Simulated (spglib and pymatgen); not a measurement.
```cif
data_Cd8In16Se32
_chemical_formula_sum 'Cd8 In16 Se32'
_space_group_name_H-M_alt 'Fd-3m :1'
_space_group_IT_number 227
_space_group_name_Hall 'F 4d 2 3 -1d'
_cell_length_a 11.57651
_cell_length_b 11.57651
_cell_length_c 11.57651
_cell_angle_alpha 90.000
_cell_angle_beta 90.000
_cell_angle_gamma 90.000
loop_
_atom_site_label
_atom_site_type_symbol
_atom_site_symmetry_multiplicity
_atom_site_Wyckoff_symbol
_atom_site_fract_x
_atom_site_fract_y
_atom_site_fract_z
_atom_site_occupancy
Cd1 Cd 8 a 0.00000 0.00000 0.00000 1
In1 In 16 d 0.62500 0.62500 0.62500 1
Se1 Se 32 e 0.38452 0.38452 0.38452 1
```

**Question.** Which lines does a powder of this crystal give with Cu Kα radiation (λ = 1.54184 Å)?

**Answer.** Simulated powder pattern, Cu Kα, λ = 1.54184 Å (kinematic, ideal powder, no thermal factors, no anomalous dispersion; the 30 strongest lines at most, above 1 %, up to 2θ = 90°):

```csv
2θ (°),d (Å),I/Imax (%),hkl
13.25,6.684,14,(111)
21.71,4.093,23,(220)
25.52,3.490,75,(311)
26.67,3.342,4.0,(222)
30.90,2.894,60,(400)
38.08,2.363,8.9,(422)
40.49,2.228,45,(511)+(333)
44.26,2.046,100,(440)
46.40,1.957,3.3,(531)
49.82,1.830,3.4,(620)
51.78,1.765,11,(533)
52.43,1.745,1.1,(622)
54.95,1.671,14,(444)
56.79,1.621,4.1,(551)+(711)
59.78,1.547,6.1,(642)
61.53,1.507,16,(553)+(731)
64.38,1.447,15,(800)
68.81,1.364,3.1,(822)+(660)
70.44,1.337,12,(751)+(555)
73.12,1.294,16,(840)
74.70,1.271,1.8,(911)+(753)
78.88,1.214,11,(931)
81.46,1.182,29,(844)
85.55,1.135,2.7,(862)+(10 2 0)
87.08,1.119,14,(951)+(773)
```

Structure: Materials Project mp-22587, relaxed with DFT. Analysis: spglib and pymatgen, 0.01 Å.
